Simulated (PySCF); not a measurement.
Gas-phase reaction: 2 AlCl3 + N2H2 + 4 H → 2 AlCl3.NH3

Energies from PySCF, thermal terms from the rigid-rotor harmonic-oscillator model, ideal gas at 1 bar. † marks an energy on the PBE0/def2-TZVP geometry and frequencies; other levels use their own. MP2 freezes the core. 6-31G* has spherical d functions here. Open shells (unrestricted): H (multiplicity 2); the rest are closed-shell singlets. B3LYP is the form with VWN-RPA correlation. Adducts (AlCl3.NH3) have no counterpoise correction, and HF, PBE, BLYP, B3LYP and PBE0 lack dispersion. MP2 isn't extrapolated to the basis-set limit.

| level | ΔH°(298 K), kJ |
|---|---|
| B3LYP/6-31G* | -1439 |
| B3LYP/def2-TZVP† | -1425 |
| MP2/def2-TZVPP† | -1438 |
| PBE/def2-SVP | [?] |
| PBE/def2-TZVP† | [?] |
| r2SCAN/def2-TZVP† | -1456 |
| ωB97M-V/def2-TZVP† | [?] |

Complete the blanks.


- PBE/def2-SVP, ΔH°(298 K), kJ: -1412
- PBE/def2-TZVP†, ΔH°(298 K), kJ: -1388
- ωB97M-V/def2-TZVP†, ΔH°(298 K), kJ: -1461
